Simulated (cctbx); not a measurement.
## Diagnosing a refinement

Cell a = 9.3670 Å, b = 8.2660 Å, c = 4.7950 Å, α = 90.00°, β = 118.52°, γ = 90.00°; space group C2/m (no. 12). The compound is SmZn2Cu10.

Simulated single-crystal data (cctbx): Mo Kα, λ = 0.71073 Å, to d = 0.77 Å, 50 % of the full sphere, strongest reflection 70000 counts, noise from counting, a 1.5 % proportional error and a noise floor of 4 counts (s.d.); no absorption, and some extinction, which the refinements don't model.

An anisotropic refinement with weights 1/σ² prints:

```text
Rint 0.014, 362 unique reflections to 0.77 A
cycle     R1     wR2    GooF  max shift (A)
   1  0.0364  0.0943   5.000   0.00242
   2  0.0198  0.0565   2.999   0.00000
final R1 0.0198 wR2 0.0565 GooF 2.999  parameters 38  data/parameter 9.5
atom        x        y        z      Ueq    occ   su(xyz)  su(Uiso or U11)
Sm1    0.00000  0.00000  0.00000   0.0120  1.000  0.00000  0.0003
Zn1    0.75000  0.75000  0.00000   0.0156  1.000  0.00000  0.0005
Co1    0.00000  0.78645  0.50000   0.0143  1.000  0.00016  0.0006
Cu1    0.27839  0.50000  0.28138   0.0201  1.000  0.00028  0.0006
Cu2    0.13841  0.50000  0.65091   0.0193  1.000  0.00028  0.0006
Cu3    0.00000  0.35462  0.00000   0.0200  1.000  0.00015  0.0006
Cu4    0.25000  0.75000  0.50000   0.0180  1.000  0.00000  0.0006
difference map: max 1.95 min -0.52 rms 0.24
Q1    0.0000  0.2527  0.5000    4    1.97  0.32 A from Co1
Q2    0.0000  0.1736  0.5000    4    1.54  0.33 A from Co1
Q3    0.2050  0.0000  0.5237    4    0.56  0.87 A from Cu1
Q4    0.0664  0.3839  0.8666    8    0.45  1.11 A from Cu3
Q5    0.1641  0.2593  0.7255    8    0.45  1.17 A from Zn1
Q6    0.0571  0.0849  0.9267    8    0.45  1.04 A from Sm1
```

Q: Accept it or mend it, and why?

Mend it. The fault: wrong element: Co1 is Cu. Against the right model at the same level, R1 goes from 0.0079 to 0.0198 and GooF from 0.96 to 3.00, U of Co1 shrinks from 0.0197 to 0.0143 Å² and the top difference peak, 2.0 e/Å³, lies on Co1. Co1 has 2 electrons too few and its U shrinks to make up, as expected (near an absorption edge f′ can widen the mismatch well beyond the difference in Z).

The compound is SmZn2Cu10. The right model at the same level gives:

```text
Rint 0.014, 362 unique reflections to 0.77 A
cycle     R1     wR2    GooF  max shift (A)
   1  0.0082  0.0189   1.002   0.00013
   2  0.0079  0.0181   0.959   0.00000
final R1 0.0079 wR2 0.0181 GooF 0.959  parameters 38  data/parameter 9.5
atom        x        y        z      Ueq    occ   su(xyz)  su(Uiso or U11)
Sm1    0.00000  0.00000  0.00000   0.0119  1.000  0.00000  0.0001
Zn1    0.75000  0.75000  0.00000   0.0154  1.000  0.00000  0.0002
Cu1    0.00000  0.78634  0.50000   0.0197  1.000  0.00005  0.0002
Cu2    0.27818  0.50000  0.28086   0.0201  1.000  0.00009  0.0002
Cu3    0.13855  0.50000  0.65113   0.0189  1.000  0.00009  0.0002
Cu4    0.00000  0.35469  0.00000   0.0196  1.000  0.00005  0.0002
Cu5    0.25000  0.75000  0.50000   0.0179  1.000  0.00000  0.0002
difference map: max 0.31 min -0.38 rms 0.10
Q1    0.2057  0.0000  0.4972    4    0.32  1.00 A from Cu2
Q2    0.0000  0.0713  0.5000    4    0.31  1.18 A from Cu1
Q3    0.1448  0.0000  0.8204    4    0.30  1.04 A from Cu2
Q4    0.0891  0.5000  0.3225    4    0.30  1.41 A from Cu3
Q5    0.0267  0.5000  0.7391    4    0.29  1.30 A from Cu3
Q6    0.1377  0.1434  0.1667    8    0.28  1.65 A from Sm1
```

Isotropic U is held between 0.0001 and 1 Å² by the program, and listed peak heights are interpolated, so they can pass the grid's maximum.

This is a model crystal, built by substitution and not relaxed, with assumed displacement parameters.

Wall times of the underlying runs (cctbx, SmZn2Cu10), all on 1 thread of Arm Neoverse V2, shared host:

| run | wall time |
| --- | --- |
| refinement | 0.3 s |
| refinement (altered settings) | 0.31 s |

[Middle refinement cycles are left out of these outputs.]

[Logs are printed without paths, hosts, clocks, repeated set-up lines and the standing remarks that a program may print on its own settings, such as how far it seeks lower states.]
